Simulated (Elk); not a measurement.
Elk 10.2.4, DFT, PBE, spin-polarised, all-electron FP-LAPW, Elk's shipped species files: a generated cell (prototype structure at a guessed volume, not a measured phase) of CoTe (space group P6_3/mmc), 4 atoms, spin-polarised from a ferromagnetic start. Basis and mesh were picked for this test and aren't claimed converged.

| Property | Value |
|---|---|
| cell | 4.25, 4.25, 5.92 Å; 90, 90, 120° |
| task | ground state |
| xctype | 20 |
| spinpol | true |
| reducebf | 0.5 |
| swidth | 0.004 Hartree |
| k mesh (ngridk) | 6×6×4 |
| maxscl | 100 |
| rgkmax | 7 (default) |
| empty states an atom (nempty) | 4 (default) |
| epspot (Hartree) | 1e-06 (default) |
| epsengy (Hartree) | 0.0001 (default) |
| k-points after symmetry (for each spin) | 21 |
| largest matrix size | 314 |
| valence states | 94 |

One run each.

All on 4 threads, 1 BLAS thread. Base settings, kept where nothing else is said: mixtype = 3 (default), mixsdb = 5 (default), broydpm = [0.4, 0.15] (default), tefvit = false (default) (beta0, autolinengy not set). The settings tried:
- mixsdb = 2
- broydpm = [0.4, 0.01]
- broydpm = [0.1, 0.15]
- autolinengy = true
- mixtype = 1, beta0 = 0.05 (default)
- mixsdb = 3
- mixsdb = 8
- broydpm = [0.7, 0.15]
- the base settings
- tefvit = true
- broydpm = [0.05, 0.15]
- mixtype = 0, beta0 = 0.1
- mixtype = 1, beta0 = 0.01
- mixtype = 1, beta0 = 0.1
- broydpm = [0.4, 0.5]
- mixtype = 0, beta0 = 0.3
- mixsdb = 12
- broydpm = [0.2, 0.15]
- mixsdb = 20

Task: Predict which of these converge in the fewest self-consistent loops.

Result: Fewest self-consistent loops, with those close behind: broydpm = [0.7, 0.15] (21); mixsdb = 20 (23); the base settings (24). Most among those that reach the base run's result: mixtype = 1, beta0 = 0.01 (66). No convergence: mixtype = 0, beta0 = 0.1 (without self-consistency in 100 loops); mixtype = 0, beta0 = 0.3 (without self-consistency in 100 loops); tefvit = true (without self-consistency in 100 loops).

```
setting                              self-consistent loops            end
-----------------------------------  ---------------------  -------------
broydpm = [0.7, 0.15]                                   21      converged
mixsdb = 20                                             23      converged
the base settings                                       24      converged
mixsdb = 3                                              25      converged
mixsdb = 8                                              25      converged
mixsdb = 12                                             25      converged
broydpm = [0.4, 0.5]                                    25      converged
autolinengy = true                                      25      converged
mixsdb = 2                                              27      converged
broydpm = [0.4, 0.01]                                   29      converged
broydpm = [0.2, 0.15]                                   30      converged
broydpm = [0.1, 0.15]                                   38      converged
mixtype = 1, beta0 = 0.1                                42      converged
mixtype = 1, beta0 = 0.05 (default)                     47      converged
broydpm = [0.05, 0.15]                                  53      converged
mixtype = 1, beta0 = 0.01                               66      converged
mixtype = 0, beta0 = 0.1                               100  not converged
mixtype = 0, beta0 = 0.3                               100  not converged
tefvit = true                                          100  not converged
```

An iteration's cost differs between solvers, so these counts don't give the time.
